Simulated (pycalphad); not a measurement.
Source of the numbers: pycalphad with the COST 507 light-alloy database (1999); pressure 1 atm. No gas phase is included, though pure Zn would boil below 1450 K. The data set is of 1999 and partly superseded. Kinetics are ignored, which matters at the lower temperatures.

**Question.** How does the equilibrium phase assembly of Cu-10.92Zn (at.%) change on cooling from 1450 K to 370 K?

**Answer.** 
```csv
T (K),phases above,phases below
1315.4,liquid,fcc + liquid
1301.4,fcc + liquid,fcc
```
Changes were sought between steps of 40 K, so a narrower field can be missed.
